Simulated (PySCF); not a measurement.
Gas-phase reaction: 3 GeH3Cl + 2 Ge3H8 = 4 Ge2H6 + GeHCl3

Energies from PySCF, thermal terms from the rigid-rotor harmonic-oscillator model, ideal gas at 1 bar. † marks an energy on the PBE0/def2-TZVP geometry and frequencies. MP2 and CCSD(T) freeze the core. All species are closed-shell singlets. B3LYP is the form with VWN-RPA correlation. Ge: all electrons, no relativistic terms. MP2 isn't extrapolated to the basis-set limit; its ΔH°(298 K) is -2.0 kJ in def2-SVP and 5.8 kJ in def2-TZVPP. CCSD(T) isn't extrapolated to the basis-set limit. The harmonic model lacks anharmonicity and excited electronic states, which grow with temperature; levels with a mode under 35 cm⁻¹ are left out. Internal rotation in Ge3H8, Ge2H6 is treated as a harmonic vibration of one conformer, which makes the entropy rough.

ΔH° and ΔS° at 298 K: B3LYP/def2-TZVP† 2 kJ, -36 J/K; CCSD(T)/def2-SVP† -4 kJ, -36 J/K; MP2/def2-SVP† -2 kJ, -36 J/K; PBE0/def2-SVP† -4 kJ, -36 J/K; r2SCAN/def2-TZVP† -2 kJ, -36 J/K.

With the heat capacities included, give log10 K (1 bar) at 600, 1200, 1600, 1800, 2500 K from B3LYP/def2-TZVP†, CCSD(T)/def2-SVP†, MP2/def2-SVP†, PBE0/def2-SVP†, r2SCAN/def2-TZVP†.


| T (K) | B3LYP/def2-TZVP† | CCSD(T)/def2-SVP† | MP2/def2-SVP† | PBE0/def2-SVP† | r2SCAN/def2-TZVP† |
|---|---|---|---|---|---|
| 600 | -2.0 | -1.5 | -1.7 | -1.4 | -1.6 |
| 1200 | -1.9 | -1.6 | -1.7 | -1.6 | -1.7 |
| 1600 | -1.8 | -1.6 | -1.7 | -1.6 | -1.7 |
| 1800 | -1.8 | -1.6 | -1.7 | -1.6 | -1.7 |
| 2500 | -1.8 | -1.7 | -1.7 | -1.6 | -1.7 |
